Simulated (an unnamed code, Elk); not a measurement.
## CsGeF3: X-ray structure factors from the self-consistent density

The structure of CsGeF3 used here is made up (a known structure type with other elements) and was relaxed beforehand with PBEsol. The aim is the Fourier transform of its all-electron density, F(hkl), set beside the sum over free spherical atoms that refinements use.

Program: Elk 11.2.3 (patched build). Level of theory: DFT, PBE, all-electron APW+lo, Dirac cores, scalar-relativistic bands, static density, no spin. Results are calculated unless marked as measured.

This account leaves out most program logs.

The structure was built from a prototype and need not be the compound's stable phase.

### 1. Starting point

The structure is monoclinic, space group Cm (No. 8). The conventional cell has a = 6.464 Å, b = 6.809 Å, c = 4.707 Å, α = 90.00°, β = 95.19°, γ = 90.00°. Nearest to Cs lie 12 F at 3.19 to 3.48 Å. Nearest to Ge lie 3 F at 1.88 Å. F has 2 Ge at 1.88 to 2.81 Å and 4 Cs at 3.19 to 3.48 Å nearest. F has 2 Ge at 1.88 to 2.83 Å and 4 Cs at 3.21 to 3.44 Å nearest. Farther neighbours and most contacts between anions are not listed.

### 2. Ground state and structure factors

An all-electron density is needed, since X-rays see the cores too. Task 0 finds the density and task 195 Fourier-transforms it; tshift is off so that phases refer to the origin typed.

Input file elk.in:

```
tasks
  0
  195

xctype
  20

spinpol
  .false.

rgkmax
  7.0

gmaxvr
  14.0

lmaxo
  7

lmaxapw
  8

swidth
  0.002

tshift
  .false.

ramdisk
  .false.

hmaxvr
  5.5

maxscl
  120

epspot
  1e-06

sppath
  './'

avec
  6.09439276785 -6.43324933547 0.40634156091
  6.09439276785 6.43324933547 0.40634156091
  0.21338025973 0.00000000000 8.89194728198

atoms
  3
  'Cs.in'
  1
  0.8782734713 0.8782734713 0.6173536055   0.000000 0.000000 0.000000
  'Ge.in'
  1
  0.3867020926 0.3867020926 0.1101524233   0.000000 0.000000 0.000000
  'F.in'
  3
  0.3763304686 0.9842412106 0.1247649482   0.000000 0.000000 0.000000
  0.9842412106 0.3763304686 0.1247649482   0.000000 0.000000 0.000000
  0.3756527568 0.3756527568 0.5112640748   0.000000 0.000000 0.000000

ngridk
  5 5 5
```

Command:

```bash
$ OMP_NUM_THREADS=4 elk
```

Run time: 2 min. Hardware: 4 threads of Intel Xeon Platinum 8488C (Sapphire Rapids), shared host; peak memory 0.25 GiB.

SFACRHO.OUT:

```text

h k l indices transformed by vhmat matrix:
   1.000000000       0.000000000       0.000000000    
   0.000000000       1.000000000       0.000000000    
   0.000000000       0.000000000       1.000000000    

      h      k      l  multipl.   |H|            Re(F)            Im(F)           |F|

      0      0      0      1   0.0000000       114.00000      0.13110983E-15   114.00000    
      0      0     -1      1  0.70931902      -11.124361       3.9479809       11.804150    
      0      0      1      1  0.70931902      -11.124361      -3.9479809       11.804150    
      0     -1      0      2  0.71077964       10.472372       4.8066453       11.522778    
      0      1      0      2  0.71077964       10.472372      -4.8066453       11.522778    
      0      1      1      2  0.97060524      -71.065624       1.6497865       71.084772    
     -1      0     -1      2  0.97060524      -71.065624      -1.6497865       71.084772    
     -1      1      0      2  0.97667368       70.800653     -0.13213810E-13   70.800653    
      1      1      0      1   1.0329276      -3.6633303      -69.640359       69.736644    
     -1     -1      0      1   1.0329276      -3.6633303       69.640359       69.736644    
      1      0     -1      2   1.0366329       1.9249098       69.509017       69.535665    
     -1      0      1      2   1.0366329       1.9249098      -69.509017       69.535665    
      1      1      1      1   1.1989744      -27.123939       23.259678       35.731228    
     -1     -1     -1      1   1.1989744      -27.123939      -23.259678       35.731228    
      1     -1     -1      2   1.2070729      -28.310161       22.134884       35.936309    
     -1      1      1      2   1.2070729      -28.310161      -22.134884       35.936309    
     -1     -1      1      1   1.3048395       16.922220      -32.679071       36.800587    
      1      1     -1      1   1.3048395       16.922220       32.679071       36.800587
```

Elk indexes on the primitive cell of elk.in and gives |H| = 4π sin θ/λ in inverse bohr. Below, one row stands for each form hkl of the conventional cell (m members, Friedel mates merged), F is for one primitive cell and the density is static (no thermal factor). Free-atom factors are Waasmaier and Kirfel's, and R is Σm||F|−|F'||/Σm|F|. Elk warned that it couldn't find a linearisation energy, which lowers the accuracy of some states in this run and its variants.

| hkl | m | sin θ/λ (Å⁻¹) | abs F, DFT | neutral atoms | diff. | abs of complex diff. |
| --- | --- | --- | --- | --- | --- | --- |
| 001 | 2 | 0.107 | 11.804 | 11.864 | -0.060 | 0.088 |
| 110 | 4 | 0.107 | 11.523 | 11.593 | -0.070 | 0.086 |
| 1 1 -1 | 4 | 0.146 | 71.085 | 71.163 | -0.078 | 0.078 |
| 020 | 2 | 0.147 | 70.801 | 70.885 | -0.084 | 0.084 |
| 200 | 2 | 0.155 | 69.737 | 69.958 | -0.222 | 0.241 |
| 111 | 4 | 0.156 | 69.536 | 69.764 | -0.228 | 0.247 |
| 2 0 -1 | 2 | 0.180 | 35.731 | 35.276 | +0.455 | 0.455 |
| 021 | 4 | 0.181 | 35.936 | 35.477 | +0.459 | 0.460 |
| 201 | 2 | 0.196 | 36.801 | 36.193 | +0.608 | 0.609 |
| 002 | 2 | 0.213 | 83.058 | 82.731 | +0.326 | 0.450 |
| 220 | 4 | 0.214 | 83.141 | 82.809 | +0.332 | 0.460 |
| 1 1 -2 | 4 | 0.232 | 18.044 | 17.899 | +0.145 | 0.316 |
| 2 2 -1 | 4 | 0.233 | 18.967 | 18.808 | +0.159 | 0.314 |
| 130 | 4 | 0.234 | 18.465 | 18.316 | +0.149 | 0.307 |
| 310 | 4 | 0.244 | 15.921 | 15.768 | +0.153 | 0.209 |
| 112 | 4 | 0.245 | 15.959 | 15.804 | +0.155 | 0.212 |
| 221 | 4 | 0.245 | 15.603 | 15.456 | +0.147 | 0.205 |
| 2 0 -2 | 2 | 0.252 | 58.481 | 58.455 | +0.026 | 0.251 |

### 3. The highest occupied states alone

An energy window below the Fermi level keeps the highest occupied states, to see at which angles they scatter; shallow core shells can lie inside it and anion s states outside. No new self-consistency is needed.

elk.in: that of step 2 with these lines changed.

```diff
@@ -1,3 +1,2 @@
 tasks
-  0
   195
@@ -40,2 +39,5 @@
 
+wsfac
+  -0.421760 0.429480
+
 sppath
```

Command:

```bash
$ OMP_NUM_THREADS=4 elk
```

It took 8.7 s on 4 threads; peak memory 0.15 GiB; 13 s of CPU time.

States within 15 eV below the Fermi level hold 26.00 electrons; any levels below the window count with the cores. Their amplitudes can exceed the total, where window and core parts have opposite phase:

| hkl | sin θ/λ (Å⁻¹) | abs F, window | abs F, all |
| --- | --- | --- | --- |
| 001 | 0.107 | 4.721 | 11.804 |
| 110 | 0.107 | 4.532 | 11.523 |
| 1 1 -1 | 0.146 | 1.557 | 71.085 |
| 020 | 0.147 | 1.415 | 70.801 |
| 200 | 0.155 | 4.712 | 69.737 |
| 111 | 0.156 | 4.670 | 69.536 |
| 2 0 -1 | 0.180 | 10.114 | 35.731 |
| 021 | 0.181 | 10.153 | 35.936 |
| 201 | 0.196 | 11.395 | 36.801 |
| 002 | 0.213 | 9.340 | 83.058 |

### 4. Another try

In this try the input is made faulty on purpose, to show what that does.

The input is changed as shown.

elk.in: that of step 3 with these lines changed.

```diff
@@ -1,2 +1,3 @@
 tasks
+  0
   195
@@ -34,3 +35,3 @@
 maxscl
-  120
+  3
 
@@ -38,5 +39,2 @@
   1e-06
-
-wsfac
-  -0.421760 0.429480
```

Command:

```bash
$ OMP_NUM_THREADS=4 elk
```

It took 29 s on 4 threads; peak memory 0.2 GiB.

The run stopped without converging, so none of its numbers is a property of the system.

The fault put into the input: too few SCF loops.

### 5. Another functional

The difference from free atoms is small, so it is set against the change that LDA (Perdew-Wang) makes.

elk.in: that of step 4 with these lines changed.

```diff
@@ -5,3 +5,3 @@
 xctype
-  20
+  3
 
@@ -35,3 +35,3 @@
 maxscl
-  3
+  120
```

Command:

```bash
$ OMP_NUM_THREADS=4 elk
```

It took 88 s on 4 threads; peak memory 0.19 GiB.

Against the first run R = 0.04 %; the largest change is -0.081 at 201.

### 6. Basis size

A smaller basis shows how fast F responds to it; the change is likely larger than the basis error of the first run, but doesn't show convergence.

elk.in: that of step 5 with these lines changed.

```diff
@@ -5,3 +5,3 @@
 xctype
-  3
+  20
 
@@ -11,3 +11,3 @@
 rgkmax
-  7.0
+  5.5
```

Command:

```bash
$ OMP_NUM_THREADS=4 elk
```

Wall time 56 s (4 threads); peak memory 0.21 GiB; 3.1 min of CPU time.

Against the first run R = 0.07 %; the largest change is -0.075 at 4 0 -1.

### 7. Settings against the effect

| run | R against the first run (%) | R against neutral atoms, low angle (%) | wall time |
| --- | --- | --- | --- |
| PBE, rgkmax 7 | 0.00 | 0.35 | 2 min |
| LDA (Perdew-Wang) | 0.04 | 0.32 | 88 s |
| rgkmax 5.5 | 0.07 | 0.31 | 56 s |

### 8. What came out

* R against neutral atoms, sin θ/λ < 0.3 Å⁻¹: 0.35 %
* R against neutral atoms, 0.3 to 0.54 Å⁻¹: 0.13 %

In words: Independent neutral atoms miss the calculated amplitudes by R = 0.35 % below 0.3 Å⁻¹ and 0.13 % from there to 0.54 Å⁻¹; by shells, 0.18 % below 0.15 Å⁻¹ (4 forms), 0.38 % 0.15 to 0.3 (22 forms), 0.15 % 0.3 to 0.45 (62 forms), 0.11 % above 0.45 (61 forms). Bonding, aspherical density and the tables' own atoms all enter these figures, and the runs don't part them. The largest change of an amplitude is +0.61 electrons, at 201. R counts amplitudes alone; phases shift too. The window's part falls from 26.0 electrons at the origin to at most 2.71 between 0.45 and 0.54 Å⁻¹, where compact states inside the window still scatter. Below 0.3 Å⁻¹ the changes that finished (LDA (Perdew-Wang) and rgkmax 5.5) move F by R = 0.06 % at most, against the 0.35 % that separates it from free atoms. The k-mesh has no finished test. Part of the difference isn't bonding: the tables are fits to free atoms and ions calculated by other methods than this functional. Thermal motion, anomalous dispersion and extinction are left out.

[Logs are printed without paths, hosts, clocks, repeated set-up lines and the standing remarks that a program may print on its own settings, such as how far it seeks lower states.]

[Hosts, paths, dates, database ids (printed as entryN), source tags and the programs' standing remarks are cut or masked in the printed files.]
